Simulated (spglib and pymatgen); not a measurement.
## Li₂PdF₆: one structure

```
Li2PdF6
1.0
    4.59303     0.00000     0.00000
    0.00000     4.59303     0.00000
    0.00000     0.00000     8.97414
Li Pd F
4 2 12
Direct
  0.00000   0.00000   0.33646
  0.00000   0.00000   0.66354
  0.50000   0.50000   0.83646
  0.50000   0.50000   0.16354
  0.50000   0.50000   0.50000
  0.00000   0.00000   0.00000
  0.30547   0.69453   0.66149
  0.69453   0.30547   0.33851
  0.80547   0.80547   0.16149
  0.19453   0.19453   0.83851
  0.69453   0.30547   0.66149
  0.30547   0.69453   0.33851
  0.19453   0.19453   0.16149
  0.80547   0.80547   0.83851
  0.70441   0.29559   0.00000
  0.29559   0.70441   0.00000
  0.20441   0.20441   0.50000
  0.79559   0.79559   0.50000
```

### Question
Give the reciprocal lattice vectors (with 2π) and the volume of the Brillouin zone.

### Answer
rows in 1/Å:
```
1.3680  0.0000  0.0000
0.0000  1.3680  0.0000
0.0000  0.0000  0.7001
```

Zone volume 1.310 Å⁻³.

### Question
Reduce the Γ-centred 10×10×6 Monkhorst–Pack mesh by symmetry and time reversal: how many points are left?

### Answer
84 of 600.

Coordinates from mp-13985 of the Materials Project (computed, not measured). Analysis: spglib and pymatgen, 0.01 Å.
